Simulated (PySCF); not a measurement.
PySCF job for CH6O3Si2, SMILES O=C[SiH2][SiH](O)O, M06-2X/def2-TZVP. Geometry: B3LYP-D3(BJ)/def2-SVP. This is a generated structure with no PubChem entry under its InChIKey; it may be hypothetical. One conformer was computed; it need not be the lowest.

```python
import numpy as np
from pyscf import gto, scf, dft, lo
from pyscf.data import radii
from pyscf.prop.polarizability import rks as pol

mol = gto.M(
    atom='''
    O     1.77052669    0.55495758   -1.25353719
    C     2.05814297    0.00870851   -0.20498030
    Si    0.74817239   -1.01993920    0.81162327
    Si   -1.27241502   -0.05867716    0.10408085
    O    -1.03884731    0.24132613   -1.51019220
    O    -1.40506693    1.31093721    1.04930434
    H     3.11417929    0.09408654    0.17145688
    H     1.11255538   -0.96549230    2.25693548
    H     0.92066726   -2.42520784    0.33048484
    H    -2.49805440   -0.89387870    0.20689703
    H    -0.11626616    0.48666749   -1.71842656
    H    -2.15544218    1.89443550    0.87807659
    ''',
    basis='def2-TZVP',
    charge=0,
    spin=0,
    max_memory=1600,
    verbose=4,
)
mf = dft.RKS(mol, xc='m06-2x').density_fit(auxbasis='def2-universal-jkfit')
mf.grids.level = 4
mf.conv_tol = 1e-10
mf.max_cycle = 100
mf.kernel()
mf.analyze()

# [left out here: the lines that compute and print the populations, bond orders and multipoles]
```

Program output:

```
PySCF version 2.14.0

[INPUT] verbose = 4
[INPUT] num. atoms = 12
[INPUT] num. electrons = 64
[INPUT] charge = 0
[INPUT] spin (= nelec alpha-beta = 2S) = 0
[INPUT] symmetry False subgroup None
[INPUT] Mole.unit = angstrom
[INPUT] Symbol           X                Y                Z      unit          X                Y                Z       unit  Magmom
[INPUT]  1 O      1.770526690000   0.554957580000  -1.253537190000 AA    3.345810540333   1.048717836951  -2.368841976057 Bohr   0.0
[INPUT]  2 C      2.058142970000   0.008708510000  -0.204980300000 AA    3.889326538499   0.016456698853  -0.387356627931 Bohr   0.0
[INPUT]  3 Si     0.748172390000  -1.019939200000   0.811623270000 AA    1.413840911061  -1.927405751708   1.533745696624 Bohr   0.0
[INPUT]  4 Si    -1.272415020000  -0.058677160000   0.104080850000 AA   -2.404515904583  -0.110883762167   0.196684301312 Bohr   0.0
[INPUT]  5 O     -1.038847310000   0.241326130000  -1.510192200000 AA   -1.963136901141   0.456040292401  -2.853849653454 Bohr   0.0
[INPUT]  6 O     -1.405066930000   1.310937210000   1.049304340000 AA   -2.655191684383   2.477312293401   1.982897823917 Bohr   0.0
[INPUT]  7 H      3.114179290000   0.094086540000   0.171456880000 AA    5.884945960892   0.177797792608   0.324006545372 Bohr   0.0
[INPUT]  8 H      1.112555380000  -0.965492300000   2.256935480000 AA    2.102424966611  -1.824516022376   4.264989938014 Bohr   0.0
[INPUT]  9 H      0.920667260000  -2.425207840000   0.330484840000 AA    1.739808973254  -4.582978612748   0.624525835921 Bohr   0.0
[INPUT] 10 H     -2.498054400000  -0.893878700000   0.206897030000 AA   -4.720638660265  -1.689185931582   0.390978722686 Bohr   0.0
[INPUT] 11 H     -0.116266160000   0.486667490000  -1.718426560000 AA   -0.219711199955   0.919668269830  -3.247355563578 Bohr   0.0
[INPUT] 12 H     -2.155442180000   1.894435500000   0.878076590000 AA   -4.073195397535   3.579964255653   1.659324271492 Bohr   0.0

nuclear repulsion = 370.6324847913
number of shells = 94
number of NR pGTOs = 358
number of NR cGTOs = 234
basis = def2-TZVP
ecp = {}


[settings echo left out]
init E= -846.836631831256
  HOMO = -0.270923570503143  LUMO = -0.107114324290599  gap/eV = 4.45748
cycle= 1 E= -846.213427216713  delta_E= 0.623  |g|= 1.07  |ddm|= 2.61
  HOMO = -0.236448211340548  LUMO = -0.0321448409413668  gap/eV = 5.55938
cycle= 2 E= -845.976313630712  delta_E= 0.237  |g|=  1.6  |ddm|= 1.36
  HOMO = -0.318828959016288  LUMO = -0.0416727971212438  gap/eV = 7.54180
cycle= 3 E= -846.429837190032  delta_E= -0.454  |g|= 0.16  |ddm|= 0.905
  HOMO = -0.313702925262683  LUMO = -0.0340600207181012  gap/eV = 7.60947
cycle= 4 E= -846.433507758276  delta_E= -0.00367  |g|= 0.0921  |ddm|= 0.116
  HOMO = -0.316569008986273  LUMO = -0.0323308199461394  gap/eV = 7.73452
cycle= 5 E= -846.434949120134  delta_E= -0.00144  |g|= 0.0104  |ddm|= 0.0517
  HOMO = -0.316991085289815  LUMO = -0.0317380489985553  gap/eV = 7.76213
cycle= 6 E= -846.434982268683  delta_E= -3.31e-05  |g|= 0.00421  |ddm|= 0.0128
  HOMO = -0.317115845954647  LUMO = -0.0316759997209317  gap/eV = 7.76721
cycle= 7 E= -846.43498587595  delta_E= -3.61e-06  |g|= 0.0026  |ddm|= 0.0043
  HOMO = -0.317200745052583  LUMO = -0.0316977433124066  gap/eV = 7.76893
cycle= 8 E= -846.434987247351  delta_E= -1.37e-06  |g|= 0.00041  |ddm|= 0.00195
  HOMO = -0.317231233022634  LUMO = -0.0317198267371026  gap/eV = 7.76916
cycle= 9 E= -846.434987307849  delta_E= -6.05e-08  |g|= 0.000123  |ddm|= 0.000613
  HOMO = -0.317219988343166  LUMO = -0.0316941107122943  gap/eV = 7.76955
cycle= 10 E= -846.434987314989  delta_E= -7.14e-09  |g|= 4.43e-05  |ddm|= 0.000155
  HOMO = -0.317225737772815  LUMO = -0.0317018290920927  gap/eV = 7.76950
cycle= 11 E= -846.434987316817  delta_E= -1.83e-09  |g|= 1.86e-05  |ddm|= 8.75e-05
  HOMO = -0.317224353239714  LUMO = -0.0317004001858763  gap/eV = 7.76950
cycle= 12 E= -846.434987317435  delta_E= -6.18e-10  |g|= 7.59e-06  |ddm|= 5.93e-05
  HOMO = -0.317224411003339  LUMO = -0.0317006440961265  gap/eV = 7.76950
cycle= 13 E= -846.434987317561  delta_E= -1.26e-10  |g|= 2.02e-06  |ddm|= 3.41e-05
  HOMO = -0.317224386862725  LUMO = -0.0317005757598707  gap/eV = 7.76950
cycle= 14 E= -846.434987317564  delta_E= -2.73e-12  |g|= 6.1e-07  |ddm|= 6.3e-06
  HOMO = -0.317224401210815  LUMO = -0.0317005880313417  gap/eV = 7.76950
Extra cycle  E= -846.434987317566  delta_E= -1.82e-12  |g|= 4.15e-07  |ddm|= 8.95e-07
converged SCF energy = -846.434987317566
**** SCF Summaries ****
Total Energy =                        -846.434987317565856
Nuclear Repulsion Energy =             370.632484791299532
One-electron Energy =                -1906.909051579262950
Two-electron Energy =                  689.841579470397733
Two-electron Coulomb Energy =          765.061766842452585
DFT Exchange-Correlation Energy =      -75.220187372054824
HOMO-LUMO gap [eV] =                     7.769498698329017
**** MO energy ****
MO #1   energy= -67.0464537677441  occ= 2
[...]
pop of  2 Si 5s           0.00027
pop of  2 Si 2px          1.99993
pop of  2 Si 2py          1.99993
pop of  2 Si 2pz          1.99993
pop of  2 Si 3px          0.88516
pop of  2 Si 3py          0.83460
pop of  2 Si 3pz          0.82539
pop of  2 Si 4px          0.00702
pop of  2 Si 4py          0.00808
pop of  2 Si 4pz          0.00809
pop of  2 Si 5px          0.00052
pop of  2 Si 5py          0.00032
pop of  2 Si 5pz          0.00045
pop of  2 Si 6px          0.00001
pop of  2 Si 6py          0.00002
pop of  2 Si 6pz          0.00002
pop of  2 Si 3dxy         0.00511
pop of  2 Si 3dyz         0.00516
pop of  2 Si 3dz^2        0.00831
pop of  2 Si 3dxz         0.00515
pop of  2 Si 3dx2-y2      0.00586
pop of  2 Si 4dxy         0.00100
pop of  2 Si 4dyz         0.00073
pop of  2 Si 4dz^2        0.00230
pop of  2 Si 4dxz         0.00112
pop of  2 Si 4dx2-y2      0.00178
pop of  2 Si 4f-3         0.00087
pop of  2 Si 4f-2         0.00018
pop of  2 Si 4f-1         0.00023
pop of  2 Si 4f+0         0.00102
pop of  2 Si 4f+1         0.00060
pop of  2 Si 4f+2         0.00021
pop of  2 Si 4f+3         0.00037
pop of  3 Si 1s           1.99999
pop of  3 Si 2s           1.99969
pop of  3 Si 3s           0.93956
pop of  3 Si 4s           0.00469
pop of  3 Si 5s           0.00036
pop of  3 Si 2px          1.99994
pop of  3 Si 2py          1.99993
pop of  3 Si 2pz          1.99993
pop of  3 Si 3px          0.83810
pop of  3 Si 3py          0.58326
pop of  3 Si 3pz          0.47830
pop of  3 Si 4px          0.00987
pop of  3 Si 4py          0.00951
pop of  3 Si 4pz          0.01267
pop of  3 Si 5px          0.00029
pop of  3 Si 5py          0.00126
pop of  3 Si 5pz          0.00226
pop of  3 Si 6px          0.00002
pop of  3 Si 6py          0.00008
pop of  3 Si 6pz          0.00014
pop of  3 Si 3dxy         0.01623
pop of  3 Si 3dyz         0.01672
pop of  3 Si 3dz^2        0.01393
pop of  3 Si 3dxz         0.01308
pop of  3 Si 3dx2-y2      0.00858
pop of  3 Si 4dxy         0.00253
pop of  3 Si 4dyz         0.00261
pop of  3 Si 4dz^2        0.00388
pop of  3 Si 4dxz         0.00161
pop of  3 Si 4dx2-y2      0.00159
pop of  3 Si 4f-3         0.00088
pop of  3 Si 4f-2         0.00069
pop of  3 Si 4f-1         0.00171
pop of  3 Si 4f+0         0.00133
pop of  3 Si 4f+1         0.00050
pop of  3 Si 4f+2         0.00034
pop of  3 Si 4f+3         0.00060
pop of  4 O 1s            1.99998
pop of  4 O 2s            1.64010
pop of  4 O 3s            0.00259
pop of  4 O 4s            0.00116
pop of  4 O 5s            0.00011
pop of  4 O 2px           1.58006
pop of  4 O 2py           1.83600
pop of  4 O 2pz           1.68174
pop of  4 O 3px           0.00431
pop of  4 O 3py           0.00646
pop of  4 O 3pz           0.00385
pop of  4 O 4px           0.00096
pop of  4 O 4py           0.00054
pop of  4 O 4pz           0.00197
pop of  4 O 3dxy          0.00128
pop of  4 O 3dyz          0.00217
pop of  4 O 3dz^2         0.00474
pop of  4 O 3dxz          0.00183
pop of  4 O 3dx2-y2       0.00260
pop of  4 O 4dxy          0.00007
pop of  4 O 4dyz          0.00034
pop of  4 O 4dz^2         0.00050
pop of  4 O 4dxz          0.00027
pop of  4 O 4dx2-y2       0.00015
pop of  4 O 4f-3          0.00019
pop of  4 O 4f-2          0.00008
pop of  4 O 4f-1          0.00014
pop of  4 O 4f+0          0.00026
pop of  4 O 4f+1          0.00011
pop of  4 O 4f+2          0.00013
pop of  4 O 4f+3          0.00019
pop of  5 O 1s            1.99998
pop of  5 O 2s            1.64162
pop of  5 O 3s            0.00368
pop of  5 O 4s            0.00106
pop of  5 O 5s            0.00012
pop of  5 O 2px           1.66660
pop of  5 O 2py           1.60409
pop of  5 O 2pz           1.82466
pop of  5 O 3px           0.00548
pop of  5 O 3py           0.00468
pop of  5 O 3pz           0.00500
pop of  5 O 4px           0.00059
pop of  5 O 4py           0.00135
pop of  5 O 4pz           0.00128
pop of  5 O 3dxy          0.00218
pop of  5 O 3dyz          0.00305
pop of  5 O 3dz^2         0.00223
pop of  5 O 3dxz          0.00246
pop of  5 O 3dx2-y2       0.00174
pop of  5 O 4dxy          0.00012
pop of  5 O 4dyz          0.00038
pop of  5 O 4dz^2         0.00020
pop of  5 O 4dxz          0.00025
pop of  5 O 4dx2-y2       0.00020
pop of  5 O 4f-3          0.00038
pop of  5 O 4f-2          0.00014
pop of  5 O 4f-1          0.00018
pop of  5 O 4f+0          0.00013
pop of  5 O 4f+1          0.00008
pop of  5 O 4f+2          0.00012
pop of  5 O 4f+3          0.00017
pop of  6 H 1s            0.90576
pop of  6 H 2s            0.00583
pop of  6 H 3s            0.00305
pop of  6 H 2px           0.00114
pop of  6 H 2py           0.00009
pop of  6 H 2pz           0.00018
pop of  7 H 1s            1.06152
pop of  7 H 2s            0.00346
pop of  7 H 3s            0.00046
pop of  7 H 2px           0.00026
pop of  7 H 2py           0.00005
pop of  7 H 2pz           0.00360
pop of  8 H 1s            1.05817
pop of  8 H 2s            0.00324
pop of  8 H 3s            0.00045
pop of  8 H 2px           0.00008
pop of  8 H 2py           0.00323
pop of  8 H 2pz           0.00044
pop of  9 H 1s            1.11487
pop of  9 H 2s            0.00386
pop of  9 H 3s            0.00121
pop of  9 H 2px           0.00373
pop of  9 H 2py           0.00157
pop of  9 H 2pz           0.00019
pop of  10 H 1s           0.62359
pop of  10 H 2s           0.00748
pop of  10 H 3s           0.00540
pop of  10 H 2px          0.00117
pop of  10 H 2py          0.00153
pop of  10 H 2pz          0.00135
pop of  11 H 1s           0.63063
pop of  11 H 2s           0.00701
pop of  11 H 3s           0.00558
pop of  11 H 2px          0.00113
pop of  11 H 2py          0.00108
pop of  11 H 2pz          0.00151
 [note: PySCF takes these on meta-Lowdin orbitals]
 ** Mulliken atomic charges  **
charge of    0O =     -0.38449
charge of    1C =      0.09726
charge of    2Si =      0.26692
charge of    3Si =      1.03334
charge of    4O =     -0.77487
charge of    5O =     -0.77423
charge of    6H =      0.08394
charge of    7H =     -0.06936
charge of    8H =     -0.06561
charge of    9H =     -0.12544
charge of   10H =      0.35948
charge of   11H =      0.35305
Dipole moment(X, Y, Z, Debye):  0.25512, -0.52673,  1.95066
Mulliken charges [-0.3138  0.0467  0.0688  0.5128 -0.5496 -0.5551  0.1205 -0.0017  0.0074
 -0.0378  0.367   0.3348] spin [0. 0. 0. 0. 0. 0. 0. 0. 0. 0. 0. 0.]
lowdin charges [ 0.0842 -0.3773  0.227  -0.0493 -0.1333 -0.1431  0.1095 -0.0206 -0.0138
 -0.0415  0.1777  0.1806] spin [0. 0. 0. 0. 0. 0. 0. 0. 0. 0. 0. 0.]
meta_lowdin charges [-0.3845  0.0973  0.2669  1.0333 -0.7749 -0.7742  0.0839 -0.0694 -0.0656
 -0.1254  0.3595  0.3531] spin [0. 0. 0. 0. 0. 0. 0. 0. 0. 0. 0. 0.]
IAO charges [-0.3804  0.0381  0.3537  1.1449 -0.83   -0.8207  0.111  -0.0989 -0.0951
 -0.1621  0.3699  0.3695] spin [0. 0. 0. 0. 0. 0. 0. 0. 0. 0. 0. 0.]
bond order O1-C2: Mayer 1.905, Wiberg (Lowdin) 2.755
bond order O1-Si3: Mayer 0.032, Wiberg (Lowdin) 0.180
bond order C2-Si3: Mayer 0.885, Wiberg (Lowdin) 1.091
bond order Si3-Si4: Mayer 0.918, Wiberg (Lowdin) 1.009
bond order Si4-O5: Mayer 1.212, Wiberg (Lowdin) 1.699
bond order Si4-O6: Mayer 1.165, Wiberg (Lowdin) 1.664
bond order C2-H7: Mayer 0.913, Wiberg (Lowdin) 0.897
bond order Si3-H8: Mayer 0.947, Wiberg (Lowdin) 0.934
bond order Si3-H9: Mayer 0.950, Wiberg (Lowdin) 0.920
bond order Si4-H10: Mayer 0.947, Wiberg (Lowdin) 0.922
bond order Si4-H11: Mayer 0.028, Wiberg (Lowdin) 0.113
bond order O5-H11: Mayer 0.816, Wiberg (Lowdin) 0.967
bond order Si4-H12: Mayer 0.031, Wiberg (Lowdin) 0.107
bond order O6-H12: Mayer 0.869, Wiberg (Lowdin) 1.018
dipole / D [ 0.2551 -0.5267  1.9507] traceless quadrupole (Buckingham) / D A [[ 7.7232 -6.3158  0.0787]
 [-6.3158  1.6372  0.0211]
 [ 0.0787  0.0211 -9.3604]]
ESP charges [-0.4614  0.4216 -0.0892  0.8135 -0.723  -0.7372  0.0175  0.0021 -0.0217
 -0.1248  0.4539  0.4487]
Isotropic polarizability 73.0540005587
Polarizability anisotropy 15.0763500032
```

The calculation finished and met its thresholds.

Cost: about 6 core-minutes (a rough figure).
